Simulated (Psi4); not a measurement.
C₂H₆BrCdN (SMILES C[N](C)[Cd][Br]), singlet, at a GFN2-xTB geometry (such geometries of metal compounds can be far from the true shape) (core potentials on Cd); PBE/def2-SV(P) run with Psi4.

Psi4 was given this input:
```
memory 2 GB

molecule {
0 1
Cd    0.48964492   -0.49864496   -0.34580245
Br    0.23945747    1.97704677   -0.26855922
N    -1.17198643   -1.49751086    0.47393558
C    -1.49427972   -0.85699922    1.73476602
C    -1.09934109   -2.93570217    0.65779524
H    -2.50019698   -1.16618954    2.03797758
H    -0.80329879   -1.13387072    2.55554289
H    -1.50713774    0.23203409    1.61464284
H    -0.37686391   -3.24257081    1.43187904
H    -2.08717047   -3.29474724    0.97116661
H    -0.84366955   -3.41755021   -0.28603502
}

set {
  basis def2-sv(p)
}

energy('pbe')
print_variables()
```

It wrote (shortened):

```
   => Loading Basis Set <=

    Name: DEF2-SV(P)
    Role: ORBITAL
    Keyword: BASIS

    !!!  WARNING: ECP capability is in beta. Please check occupations closely.  !!!

         ---------------------------------------------------------
                                   SCF
               by Justin Turney, Rob Parrish, Andy Simmonett
                          and Daniel G. A. Smith
                              RKS Reference
         ---------------------------------------------------------

  ==> Geometry <==

    Molecular point group: c1
    Full point group: C1

    Geometry (in Angstrom), charge = 0, multiplicity = 1:

       Center              X                  Y                   Z               Mass
    ------------   -----------------  -----------------  -----------------  -----------------
         CD           0.409630881723    -0.585733274618    -0.274689272806   113.903365090000
         BR           0.159443431723     1.889958455382    -0.197446042806    78.918337600000
         N           -1.252000468277    -1.584599174618     0.545048757194    14.003074004430
         C           -1.574293758277    -0.944087534618     1.805879197194    12.000000000000
         C           -1.179355128277    -3.022790484618     0.728908417194    12.000000000000
         H           -2.580211018277    -1.253277854618     2.109090757194     1.007825032230
         H           -0.883312828277    -1.220959034618     2.626656067194     1.007825032230
         H           -1.587151778277     0.144945775382     1.685756017194     1.007825032230
         H           -0.456877948277    -3.329659124618     1.502992217194     1.007825032230
         H           -2.167184508277    -3.381835554618     1.042279787194     1.007825032230
         H           -0.923683588277    -3.504638524618    -0.214921842806     1.007825032230

  Running in c1 symmetry.

  Rotational constants: A =      0.12082  B =      0.02967  C =      0.02441 [cm^-1]
  Rotational constants: A =   3622.11162  B =    889.58775  C =    731.92053 [MHz]
  Nuclear repulsion =  429.838628446045220

  Charge       = 0
  Multiplicity = 1
  Electrons    = 80
  Nalpha       = 40
  Nbeta        = 40

  ==> Algorithm <==

  SCF Algorithm Type is DF.
  DIIS enabled.
  MOM disabled.
  Fractional occupation disabled.
  Guess Type is SAD.
  Energy threshold   = 1.00e-06
  Density threshold  = 1.00e-06
  Integral threshold = 1.00e-12

  ==> Primary Basis <==

  Basis Set: DEF2-SV(P)
    Blend: DEF2-SV(P)
    Number of shells: 52
    Number of basis functions: 110
    Number of Cartesian functions: 118
    Spherical Harmonics?: true
    Max angular momentum: 2

  Core potential: DEF2-SV(P)
    Number of shells: 4
    Number of ECP primitives: 14
    Number of ECP core electrons: 28
    Max angular momentum: 3

  ==> DFT Potential <==

   => LibXC <=

    Version 7.1.2
    S. Lehtola, C. Steigemann, M. J. T. Oliveira, and M. A. L. Marques,  SoftwareX 7, 1–5 (2018) (10.1016/j.softx.2017.11.002)

   => Composite Functional: PBE <=

    PBE GGA Exchange-Correlation Functional

    J.P. Perdew et. al., Phys. Rev. Lett., 77(18), 3865-3868, 1996

    Deriv               =              1
    GGA                 =           TRUE
    Meta                =          FALSE

    Exchange Hybrid     =          FALSE
    MP2 Hybrid          =          FALSE

   => Exchange Functionals <=

    1.0000     XC_GGA_X_PBE

   => Correlation Functionals <=

    1.0000     XC_GGA_C_PBE

   => LibXC Density Thresholds  <==

    XC_GGA_C_PBE:  1.00E-12
    XC_GGA_X_PBE:  1.00E-15

   => Molecular Quadrature <=

    Radial Scheme          =       TREUTLER
    Pruning Scheme         =           NONE
    Nuclear Scheme         =       TREUTLER

    Blocking Scheme        =         OCTREE
    BS radius alpha        =              1
    Pruning alpha          =              1
    Radial Points          =             75
    Spherical Points       =            302
    Total Points           =         234667
[...]
    Mask sparsity (%):       7.9835
    Fitting Condition:        1E-10

   => Auxiliary Basis Set <=

  Basis Set: (DEF2-SV(P) AUX)
    Blend: DEF2-UNIVERSAL-JKFIT
    Number of shells: 220
    Number of basis functions: 856
    Number of Cartesian functions: 1146
    Spherical Harmonics?: true
    Max angular momentum: 6

  Minimum eigenvalue in the overlap matrix is 7.6496640386E-03.
  Reciprocal condition number of the overlap matrix is 1.2401940600E-03.
    Using symmetric orthogonalization.

  ==> Pre-Iterations <==

  SCF Guess: Superposition of Atomic Densities via on-the-fly atomic UHF (no occupation information).

   -------------------------
    Irrep   Nso     Nmo
   -------------------------
     A        110     110
   -------------------------
    Total     110     110
   -------------------------

  ==> Iterations <==

                           Total Energy        Delta E     RMS |[F,P]|

   @DF-RKS iter SAD: -2873.08356584543617   -2.87308e+03   0.00000e+00
   @DF-RKS iter   1: -2874.44014680874125   -1.35658e+00   1.64621e-02 ADIIS/DIIS
   @DF-RKS iter   2: -2868.00872499201796    6.43142e+00   2.98883e-02 ADIIS/DIIS
   @DF-RKS iter   3: -2874.88260852229723   -6.87388e+00   1.04617e-02 ADIIS/DIIS
   @DF-RKS iter   4: -2875.35892008118299   -4.76312e-01   4.06848e-03 ADIIS/DIIS
   @DF-RKS iter   5: -2875.44341107931132   -8.44910e-02   1.83276e-03 ADIIS/DIIS
   @DF-RKS iter   6: -2875.46671044588038   -2.32994e-02   5.00420e-04 ADIIS/DIIS
   @DF-RKS iter   7: -2875.46838238866712   -1.67194e-03   1.91305e-04 ADIIS/DIIS
   @DF-RKS iter   8: -2875.46868546859150   -3.03080e-04   2.27676e-05 DIIS
   @DF-RKS iter   9: -2875.46868785408560   -2.38549e-06   1.15454e-05 DIIS
   @DF-RKS iter  10: -2875.46868895430498   -1.10022e-06   3.75790e-06 DIIS
   @DF-RKS iter  11: -2875.46868905654583   -1.02241e-07   1.61970e-06 DIIS
   @DF-RKS iter  12: -2875.46868908247188   -2.59261e-08   2.11038e-07 DIIS
  Energy and wave function converged.

  ==> Post-Iterations <==

   Electrons on quadrature grid:
      Ntotal   =   80.0000141835 ; deviation = 1.418e-05

    Orbital Energies [Eh]
    ---------------------

    Doubly Occupied:

[...]
      40A     -0.185421

    Virtual:

[...]
     110A     56.507041

    Final Occupation by Irrep:
              A
    DOCC [    40 ]
    NA   [    40 ]
    NB   [    40 ]

  @DF-RKS Final Energy: -2875.46868908247188

   => Energetics <=

    Nuclear Repulsion Energy =            429.8386284460452202
    One-Electron Energy =               -4917.1120481237776403
    Two-Electron Energy =                1737.9744464985396917
    DFT Exchange-Correlation Energy =    -126.1697159032786715
    Empirical Dispersion Energy =           0.0000000000000000
    VV10 Nonlocal Energy =                  0.0000000000000000
    Total Energy =                      -2875.4686890824718830

Computation Completed

Properties will be evaluated at   0.000000,   0.000000,   0.000000 [a0]

Properties computed using the SCF density matrix

 Multipole Moments:

 ------------------------------------------------------------------------------------
     Multipole            Electronic (a.u.)      Nuclear  (a.u.)        Total (a.u.)
 ------------------------------------------------------------------------------------

 L = 1.  Multiply by 2.5417464519 to convert [e a0] to [Debye]
 Dipole X            :         38.3845771          -38.0046232            0.3799539
 Dipole Y            :        -14.6979369           13.2186225           -1.4793144
 Dipole Z            :        -28.9265356           29.0479687            0.1214331
 Magnitude           :                                                    1.5321494

 ------------------------------------------------------------------------------------

  Variable Map:
  ----------------------------------------------------------------------------
[...]
  Array Variable Map:
  ----------------------------------------------------------------------------
[...]
[...]
```
